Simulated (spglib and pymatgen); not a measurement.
# CaReN₃: a form to analyse

```cif
data_Ca8N24Re8
_chemical_formula_sum 'Ca8 Re8 N24'
_space_group_name_H-M_alt 'C2/c'
_space_group_IT_number 15
_space_group_name_Hall '-C 2yc'
_cell_length_a 10.94013
_cell_length_b 9.79888
_cell_length_c 6.21403
_cell_angle_alpha 90.000
_cell_angle_beta 110.229
_cell_angle_gamma 90.000
loop_
_atom_site_label
_atom_site_type_symbol
_atom_site_symmetry_multiplicity
_atom_site_Wyckoff_symbol
_atom_site_fract_x
_atom_site_fract_y
_atom_site_fract_z
_atom_site_occupancy
Ca1 Ca 4 e 0.00000 0.08665 0.25000 1
Ca2 Ca 4 e 0.00000 0.69903 0.25000 1
Re1 Re 8 f 0.20961 0.41097 0.23457 1
N1 N 8 f 0.35126 0.00451 0.54589 1
N2 N 8 f 0.11881 0.10850 0.66054 1
N3 N 8 f 0.13635 0.25160 0.16501 1
```

Question: Compute the powder pattern for Fe Kα radiation (λ = 1.93735 Å).

Answer: Simulated powder pattern, Fe Kα, λ = 1.93735 Å (kinematic, ideal powder, no thermal factors, no anomalous dispersion; the 30 strongest lines at most, above 1 %, up to 2θ = 90°):

```tsv
2θ (°)	d (Å)	I/Imax (%)	hkl
15.71	7.088	11	(110)
21.76	5.133	55	(200)
22.81	4.899	19	(020)
29.93	3.751	74	(021)
31.72	3.544	19	(220)
32.99	3.411	100	(-2 2 1)
33.90	3.323	15	(-3 1 1)
34.90	3.230	38	(310)
37.37	3.023	22	(-2 0 2)
38.81	2.915	46	(002)
41.23	2.751	40	(221)
43.16	2.634	14	(-3 1 2)+(131)
45.58	2.501	9.3	(311)
48.11	2.377	13	(-4 0 2)
50.80	2.258	20	(041)
52.83	2.178	14	(-2 4 1)
57.64	2.009	13	(510)
57.91	2.001	8.8	(-5 1 2)
58.84	1.972	7.8	(241)
61.06	1.907	22	(-2 2 3)
62.01	1.880	9.3	(312)
62.19	1.876	8.0	(042)
64.40	1.818	19	(-5 3 1)
64.85	1.807	7.4	(023)
77.57	1.546	15	(531)
78.04	1.539	7.8	(-5 3 3)
79.02	1.523	14	(-7 1 2)+(043)
84.77	1.437	7.6	(-2 6 2)
85.67	1.425	9.5	(062)
89.99	1.370	7.3	(352)
```

Coordinates from mp-989606 of the Materials Project (computed, not measured). Analysis: spglib and pymatgen, 0.01 Å.
